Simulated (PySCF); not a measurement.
Gas-phase reaction: GeF₄ + 2 H + GeF₂ → 2 GeHF₃

Computed with PySCF and rigid-rotor harmonic-oscillator thermochemistry at 1 bar. † marks an energy on the PBE0/def2-TZVP geometry and frequencies. MP2 freezes the core. Open shells (unrestricted): H (multiplicity 2); the rest are closed-shell singlets. Ge: all electrons, no relativistic terms. GeHF₃: computed as isolated molecules; such fragments, hydroxides, amides, oligomers or adducts are transient or little studied in the gas. MP2 isn't extrapolated to the basis-set limit.

| level | ΔH°(298 K), kJ |
|---|---|
| HF/def2-TZVP† | -411 |
| MP2/def2-SVP† | -476 |
| MP2/def2-TZVPP† | -490 |
| PBE/def2-TZVP† | ___ |
| PBE0/def2-QZVP† | ___ |
| PBE0/def2-SVP† | ___ |
| r2SCAN/def2-TZVP† | ___ |
| LDA/def2-TZVP† | -532 |

Problem. Some entries are withheld; supply them.

Solution. 
- PBE/def2-TZVP†, ΔH°(298 K), kJ: -461
- PBE0/def2-QZVP†, ΔH°(298 K), kJ: -483
- PBE0/def2-SVP†, ΔH°(298 K), kJ: -488
- r2SCAN/def2-TZVP†, ΔH°(298 K), kJ: -495
